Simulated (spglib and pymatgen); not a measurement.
```cif
data_Mn12Si20Tb8
_chemical_formula_sum 'Tb8 Mn12 Si20'
_space_group_name_H-M_alt 'P4/mnc'
_space_group_IT_number 128
_space_group_name_Hall '-P 4 2n'
_cell_length_a 10.64095
_cell_length_b 10.64095
_cell_length_c 5.48808
_cell_angle_alpha 90.000
_cell_angle_beta 90.000
_cell_angle_gamma 90.000
loop_
_atom_site_label
_atom_site_type_symbol
_atom_site_symmetry_multiplicity
_atom_site_Wyckoff_symbol
_atom_site_fract_x
_atom_site_fract_y
_atom_site_fract_z
_atom_site_occupancy
Tb1 Tb 8 h 0.07526 0.23794 0.00000 1
Mn1 Mn 8 h 0.38186 0.36004 0.00000 1
Mn2 Mn 4 d 0.00000 0.50000 0.25000 1
Si1 Si 4 e 0.00000 0.00000 0.24221 1
Si2 Si 8 g 0.32467 0.17533 0.25000 1
Si3 Si 8 h 0.18463 0.47873 0.00000 1
```

### Question
Do the factor-group analysis of the Γ-point phonons.

### Answer
Point group 4/mmm, 40 atoms in the primitive cell, 120 modes. Γ = 8A1g + 10A2g + 9B1g + 7B2g + 13Eg + 5A1u + 7A2u + 6B1u + 4B2u + 19Eu. Acoustic: A2u + Eu. IR active: 6A2u + 18Eu. Raman active: 8A1g + 9B1g + 7B2g + 13Eg. Silent: 10A2g + 5A1u + 6B1u + 4B2u. (Labels as in phonopy's character tables, standard setting.)

The structure is the DFT-relaxed one (GGA, GGA+U or r2SCAN) of Materials Project entry mp-639228. By spglib and pymatgen, symprec 0.01 Å.
